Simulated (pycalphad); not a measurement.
An equivalent pycalphad script:

```python
from pycalphad import Database, equilibrium, calculate, variables as v
import numpy as np
db = Database('COST507.tdb')
comps = ['TA', 'TI', 'VA']
phases = ['BCC_A2', 'HCP_A3', 'LIQUID']
eq = equilibrium(db, comps, phases, {v.X('TI'): 0.333, v.T: np.arange(3500, 499, -75), v.P: 101325, v.N: 1}, output=['HM', 'SM'])
```

Computed with pycalphad from the COST 507 light-alloy database (1999), at 1 atm. These are 1990s assessments: newer ones move some temperatures and phases. Amounts are mole fractions of atoms. Diffusion is slow at the low end, where real alloys seldom reach equilibrium.

Results at three of the temperatures:

```
T = 3350.00 K, P = 101325 Pa, N = 1 mol of atoms
G = -296827 J/mol, H = 133994 J/mol, S = 128.60 J/(mol K)  (SER reference)
chemical potentials (J/mol): Ta -291778, Ti -306940
phase             fraction      x(Ta)      x(Ti)
LIQUID              1.0000     0.6670     0.3330
```

```
T = 3050.00 K, P = 101325 Pa, N = 1 mol of atoms
G = -258846 J/mol, H = 121011 J/mol, S = 124.54 J/(mol K)  (SER reference)
chemical potentials (J/mol): Ta -254347, Ti -267855
phase             fraction      x(Ta)      x(Ti)
LIQUID              1.0000     0.6670     0.3330
```

```
T = 1250.00 K, P = 101325 Pa, N = 1 mol of atoms
G = -74223 J/mol, H = 30650 J/mol, S = 83.90 J/(mol K)  (SER reference)
chemical potentials (J/mol): Ta -77252, Ti -68158
phase             fraction      x(Ta)      x(Ti)
BCC_A2              1.0000     0.6670     0.3330
```

Changes of the phase set, refined by bisection:

```csv
T (K),phases above,phases below
2762.9,liquid,bcc + liquid
2528.6,bcc + liquid,bcc
809.7,bcc,bcc + hcp
```

BCC_A2 is bcc.
